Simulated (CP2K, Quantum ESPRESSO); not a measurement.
A Quantum ESPRESSO input for a self-consistent single point of CdPd (P1, 2 atoms in the cell) (DFT, LDA (PZ), plane waves, GBRV 1.5 ultrasoft (LDA) pseudopotentials):

```fortran
&CONTROL
 calculation = 'scf',
 prefix = 'scf',
 outdir = './tmp',
 pseudo_dir = './',
 tprnfor = .true.,
 tstress = .true.,
/
&SYSTEM
 ibrav = 0,
 nat = 2,
 ntyp = 2,
 ecutwfc = 40,
 ecutrho = 320,
 occupations = 'smearing',
 smearing = 'fermi-dirac',
 degauss = 0.0073499,
/
&ELECTRONS
 conv_thr = 1.0d-10,
 mixing_beta = 0.4,
/
ATOMIC_SPECIES
Cd   112.4140  cd_lda_v1.uspp.F.UPF
Pd   106.4200  pd_lda_v1.4.uspp.F.UPF
CELL_PARAMETERS {angstrom}
   3.037260000     0.000000000     0.000000000
   0.000000000     3.037260000     0.000000000
   0.000000000     0.000000000     3.693490000
ATOMIC_POSITIONS {crystal}
Cd   -0.010896000    0.008401000   -0.000420000
Pd    0.510896000    0.491599000    0.500420000
K_POINTS {automatic}
9 9 8  0 0 0
```

Task: Translate this input to CP2K.

Result: One input that does it (others would too):

```
&GLOBAL
  PROJECT run
  RUN_TYPE ENERGY_FORCE
  PRINT_LEVEL LOW
&END GLOBAL
&FORCE_EVAL
  METHOD Quickstep
  STRESS_TENSOR ANALYTICAL
  &DFT
    BASIS_SET_FILE_NAME BASIS_MOLOPT
    POTENTIAL_FILE_NAME GTH_POTENTIALS
    &QS
      METHOD GPW
      EPS_DEFAULT 1E-11
    &END QS
    &MGRID
      CUTOFF 500
      REL_CUTOFF 40
      NGRIDS 5
    &END MGRID
    &SCF
      SCF_GUESS ATOMIC
      EPS_SCF 1E-6
      MAX_SCF 100
      ADDED_MOS 6
      &DIAGONALIZATION
        ALGORITHM STANDARD
      &END DIAGONALIZATION
      &MIXING
        METHOD BROYDEN_MIXING
        ALPHA 0.2
        NBUFFER 8
        BETA 1.5
      &END MIXING
      &SMEAR ON
        METHOD FERMI_DIRAC
        ELECTRONIC_TEMPERATURE [K] 1160.45
      &END SMEAR
    &END SCF
    &KPOINTS
      SCHEME MONKHORST-PACK 9 9 8
      GAMMA_CENTERED T
    &END KPOINTS
    &XC
      &XC_FUNCTIONAL PADE
      &END XC_FUNCTIONAL
    &END XC
    &PRINT
      &MO
        EIGENVALUES T
        OCCUPATION_NUMBERS T
        NDIGITS 8
        FILENAME mo
        &EACH
          QS_SCF 0
        &END EACH
        ADD_LAST NUMERIC
      &END MO
      &MULLIKEN OFF
      &END MULLIKEN
    &END PRINT
  &END DFT
  &SUBSYS
    &CELL
      ABC 3.03726000 3.03726000 3.69349000
      ALPHA_BETA_GAMMA 90.00000000 90.00000000 90.00000000
      PERIODIC XYZ
    &END CELL
    &COORD
      Cd      -0.03309398     0.02551602    -0.00155127
      Pd       1.55172398     1.49311398     1.84829627
    &END COORD
    &KIND Cd
      BASIS_SET DZVP-MOLOPT-SR-GTH-q12
      POTENTIAL GTH-PADE-q12
    &END KIND
    &KIND Pd
      BASIS_SET DZVP-MOLOPT-SR-GTH-q18
      POTENTIAL GTH-PADE-q18
    &END KIND
  &END SUBSYS
  &PRINT
    &FORCES ON
    &END FORCES
    &STRESS_TENSOR ON
    &END STRESS_TENSOR
  &END PRINT
&END FORCE_EVAL
```

Basis, cutoffs, solver keys and any potentials are the target program's own. This input uses DFT LDA (Pade form), GPW, DZVP-MOLOPT-SR-GTH basis, GTH-PADE potentials (GTH_POTENTIALS). LDA parametrisations can differ slightly between programs.

The starting cell comes from a database of computed structures (which also holds hypothetical and non-ambient phases and stackings), without a prior relaxation at this level. Its atoms were displaced at random from the sites of space group no. 123.
